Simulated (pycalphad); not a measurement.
Computed with pycalphad from the COST 507 light-alloy database (1999), at 1 atm. The data set is of 1999 and partly superseded. Phase fractions are per mole of atoms. Diffusion is slow at the low end, where real alloys seldom reach equilibrium.

Give the equilibrium state of Ti-1.04Ta (at.%) at 1677 °C.


```
T = 1950.00 K, P = 101325 Pa, N = 1 mol of atoms
G = -122029 J/mol, H = 58205 J/mol, S = 92.43 J/(mol K)  (SER reference)
chemical potentials (J/mol): Ti -121275, Ta -193746
phase             fraction      x(Ti)      x(Ta)
BCC_A2              0.8601     0.9890     0.0110
LIQUID              0.1399     0.9931     0.0069
```

Give the equilibrium state of Ti-1.04Ta (at.%) at 252 °C.


```
T = 525.00 K, P = 101325 Pa, N = 1 mol of atoms
G = -18061 J/mol, H = 6235 J/mol, S = 46.28 J/(mol K)  (SER reference)
chemical potentials (J/mol): Ti -18000, Ta -23835
phase             fraction      x(Ti)      x(Ta)
HCP_A3              0.9959     0.9934     0.0066
BCC_A2              0.0041     0.0636     0.9364
```

BCC_A2 is bcc; HCP_A3 is hcp.
